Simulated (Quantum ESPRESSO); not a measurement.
**Several settings converged on NaH (Fm-3m, 2 atoms in the cell)**

```yaml
crystal:
  lattice:
    - [0.00000, 2.42780, 2.42780]
    - [2.42780, 0.00000, 2.42780]
    - [2.42780, 2.42780, 0.00000]
  atoms:
    - { symbol: Na, position: [0.00000, 0.00000, 0.00000] }
    - { symbol: H, position: [0.50000, 0.50000, 0.50000] }
```

Base method: PBE, PseudoDojo standard norm-conserving (PBE) pseudopotentials (plane waves; Quantum ESPRESSO).

Base settings: ecutwfc = 90 Ry; occupations = smearing; smearing = fd; degauss = 0.000734986 Ry; potentials = {Na: Na.upf, H: H.upf}; K_POINTS = automatic 7 7 7 0 0 0; conv_thr = 1e-09 Ry.

The count of work is k-points × plane waves × bands × iterations; it is no time. 

**The cutoff for other potential files**

Level: DFT, PBE, plane waves, PSlibrary PAW (PBE, semicore) pseudopotentials.

In this ladder: pseudopotentials = {Na: Na.pbe-spn-kjpaw_psl.1.0.0.UPF, H: H.pbe-kjpaw_psl.1.0.0.UPF}. Moved along: ecutrho.

The second cell is the first with its lattice scaled by 0.98.

The mesh stays at the base's, so the ladder's end is converged at best in this setting alone.

Only quantities that move along the ladder and can be compared are tabulated.

```csv
ecutwfc,free energy less the last step's (meV/atom),energy of the compressed cell less the first (meV/atom),pressure (GPa),count of work / last
34 Ry,1130.94,-4.44,-58.39,0.077
41 Ry,204.28,8.87,-16.02,0.10
52 Ry,55.97,3.39,-0.47,0.17
64 Ry,30.52,2.59,-1.40,0.25
75 Ry,10.41,2.53,-0.89,0.28
90 Ry,2.36,2.53,-0.30,0.56
112 Ry,1.44,2.52,-0.31,0.58
150 Ry,0.00,2.52,-0.24,1.0
```

Coarsest ecutwfc that holds the free energy within 5 meV/atom of the last step, with all finer ones: 90 Ry; the step before is off by 10 meV/atom.

Coarsest ecutwfc that holds the pressure within 1 GPa of the last step, with all finer ones: 75 Ry, at 0.28 of the last step's count of work; the step before is off by 1.2 GPa.

Coarsest ecutwfc that holds the energy of the compressed cell less the first within 0.5 meV/atom of the last step, with all finer ones: 64 Ry, at 0.25 of the last step's count of work; the step before is off by 0.87 meV/atom.

At the lowest cutoff the pressure lies 58.2 GPa under the last step's, the usual sign of Pulay stress in an incomplete plane-wave basis.

**The cutoff for other potential files**

Level: DFT, PBE, plane waves, PseudoDojo stringent norm-conserving (PBE) pseudopotentials.

The second cell is the first with its lattice scaled by 0.98.

The mesh stays at the base's, so the ladder's end is converged at best in this setting alone.

Only quantities that move along the ladder and can be compared are tabulated.

| ecutwfc | free energy less the last step's (meV/atom) | energy of the compressed cell less the first (meV/atom) | pressure (GPa) | gap on the mesh (eV) | count of work / last |
|---|---|---|---|---|---|
| 40 Ry | 5418.87 | -0.53 | -216.29 | 4.066 | 0.11 |
| 63 Ry | 99.46 | 2.47 | -10.93 | 4.211 | 0.18 |
| 76 Ry | 2.70 | 2.17 | -0.78 | 4.216 | 0.28 |
| 135 Ry | 0.09 | 2.23 | -0.29 | 4.216 | 0.65 |
| 180 Ry | 0.00 | 2.23 | -0.29 | 4.216 | 1.0 |

Coarsest ecutwfc that holds the free energy within 1 meV/atom of the last step, with all finer ones: 135 Ry; the step before is off by 2.7 meV/atom.

Coarsest ecutwfc that holds the energy of the compressed cell less the first within 1 meV/atom of the last step, with all finer ones: 63 Ry, at 0.18 of the last step's count of work; the step before is off by 2.8 meV/atom.

Coarsest ecutwfc that holds the pressure within 0.1 GPa of the last step, with all finer ones: 135 Ry; the step before is off by 0.49 GPa.

The energy difference between the two cells stays within 1 meV/atom of the last step's from 63 Ry on, the total only from 135 Ry on: much of the error is common to both cells and cancels.

At the lowest cutoff the pressure lies 216 GPa under the last step's, the usual sign of Pulay stress in an incomplete plane-wave basis.

**The density cutoff**

The mesh stays at the base's, so the ladder's end is converged at best in this setting alone.

Only quantities that move along the ladder and can be compared are tabulated.

```tsv
ecutrho	free energy less the last step's (meV/atom)	pressure (GPa)
180 Ry	-4.20	0.28
270 Ry	-0.20	-0.29
360 Ry	-0.14	-0.29
450 Ry	-0.07	-0.29
540 Ry	-0.05	-0.30
720 Ry	-0.01	-0.30
900 Ry	-0.01	-0.30
1080 Ry	0.00	-0.30
1440 Ry	0.00	-0.30
```

Coarsest ecutrho that holds the free energy within 1 meV/atom of the last step, with all finer ones: 270 Ry; the step before is off by 4.2 meV/atom.

Coarsest ecutrho that holds the pressure within 0.05 GPa of the last step, with all finer ones: 270 Ry; the step before is off by 0.58 GPa.

On the base run: the starting cell has typed, rounded lattice constants, without a prior relaxation at this level. Its lattice was rescaled by up to half a per cent.
